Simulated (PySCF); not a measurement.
Gas-phase reaction: 4 BH3 + 2 C3H7 (n-propyl) → 4 BH2 + 3 C2H6

Method: PySCF energies plus ideal-gas RRHO corrections (1 bar). The comparison is the NASA 1993 polynomial table, which mixes measured and estimated data. After a fit of one offset per element over all species, the range-separated, M06-2X, PBE0/def2-QZVP and CCSD(T)/def2-TZVPP enthalpies, where run, lie to one side of the table for BH2 (+121 kJ/mol): a fault of the table's entry, another state or a shared error of the levels is possible; this was not checked at source. S°(298 K) at PBE0/def2-TZVP differs from the NASA 1993 table for BH2 (+14 J/mol/K); whether the harmonic model or the table's entry is off was not settled. † marks an energy on the PBE0/def2-TZVP geometry and frequencies; other levels use their own. 6-31G* has spherical d functions here. Open shells (unrestricted): C3H7 (n-propyl) (multiplicity 2), BH2 (multiplicity 2); the rest are closed-shell singlets. B3LYP is the form with VWN-RPA correlation. For this reaction the table lies outside the span of B3LYP, M06-2X, MP2, PBE0, r2SCAN, ωB97M-V, ωB97X-V in their largest bases here; which side is off was not settled. No R ln 2 is added for the mirror-image form of C3H7 (n-propyl). The harmonic model lacks anharmonicity and excited electronic states, which grow with temperature; levels with a mode under 35 cm⁻¹ are left out. Internal rotation in C3H7 (n-propyl), C2H6 is treated as a harmonic vibration of one conformer, which makes the entropy rough. The table's entry may be an old estimate for BH3, C3H7 (n-propyl), BH2 (not checked at source).

ΔH° and ΔS° at 298 K: table -76 kJ, 78 J/K; B3LYP/6-31G* 437 kJ, 133 J/K; B3LYP/def2-TZVP† 426 kJ, 130 J/K; HF/6-31G* 369 kJ, 138 J/K; HF/def2-TZVP† 352 kJ, 130 J/K.

Task: With the heat capacities included, give log10 K at 500, 600, 1000, 1400, 2500 K for each.

Result: 
```json
[
 {"T (K)": "500", "table": "12.1", "B3LYP/6-31G*": "-38.7", "B3LYP/def2-TZVP†": "-37.7", "HF/6-31G*": "-31.3", "HF/def2-TZVP†": "-30.0"},
 {"T (K)": "600", "table": "10.8", "B3LYP/6-31G*": "-31.2", "B3LYP/def2-TZVP†": "-30.3", "HF/6-31G*": "-25.0", "HF/def2-TZVP†": "-23.9"},
 {"T (K)": "1000", "table": "8.3", "B3LYP/6-31G*": "-16.2", "B3LYP/def2-TZVP†": "-15.7", "HF/6-31G*": "-12.3", "HF/def2-TZVP†": "-11.9"},
 {"T (K)": "1400", "table": "7.4", "B3LYP/6-31G*": "-9.9", "B3LYP/def2-TZVP†": "-9.6", "HF/6-31G*": "-7.0", "HF/def2-TZVP†": "-6.9"},
 {"T (K)": "2500", "table": "6.5", "B3LYP/6-31G*": "-3.2", "B3LYP/def2-TZVP†": "-3.1", "HF/6-31G*": "-1.4", "HF/def2-TZVP†": "-1.5"}
]
```
Ten kJ in ΔG° is worth 1.04 decades in K at 500 K and 0.21 at 2500 K. Holding ΔH° and ΔS° at their 298 K values would give 5.7 (table), -2.2 (B3LYP/6-31G*), -2.1 (B3LYP/def2-TZVP†) at 2500 K.
